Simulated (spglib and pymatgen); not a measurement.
Space group P2₁2₁2₁ (No. 19); a = 7.591 Å, b = 9.927 Å, c = 13.749 Å, α = 90.00°, β = 90.00°, γ = 90.00°

| atom | site | symmetry | x | y | z |
|---|---|---|---|---|---|
| Cs | 4a | 1 | 0.4924 | 0.2664 | 0.3203 |
| Cs | 4a | 1 | 0.0077 | 0.8650 | 0.4276 |
| Hg | 4a | 1 | 0.0069 | 0.4603 | 0.4252 |
| Cl | 4a | 1 | 0.4945 | 0.4295 | 0.0931 |
| Cl | 4a | 1 | 0.0390 | 0.2137 | 0.4193 |
| Cl | 4a | 1 | 0.7320 | 0.0803 | 0.1506 |
| Cl | 4a | 1 | 0.2554 | 0.0684 | 0.1525 |

Treat the ions as point charges Cs +1, Hg +2, Cl -1: what are the Madelung potentials and the lattice sum per formula unit?

Ewald energy -38.92 eV per Cs2HgCl4 (-3755 kJ/mol). Potentials: Cs (4a at 0.492, 0.266, 0.320) -7.64 V, Cs (4a at 0.008, 0.865, 0.428) -6.96 V, Hg (4a) -15.17 V, Cl (4a at 0.495, 0.429, 0.093) 7.99 V, Cl (4a at 0.039, 0.214, 0.419) 8.99 V, Cl (4a at 0.732, 0.080, 0.151) 7.95 V, Cl (4a at 0.255, 0.068, 0.153) 7.97 V (zero of potential: the cell average). This is the point-charge term alone, without repulsion, polarisation or covalency.

Structure: Materials Project mp-1193711, relaxed with DFT. Worked out with spglib and pymatgen to 0.01 Å.
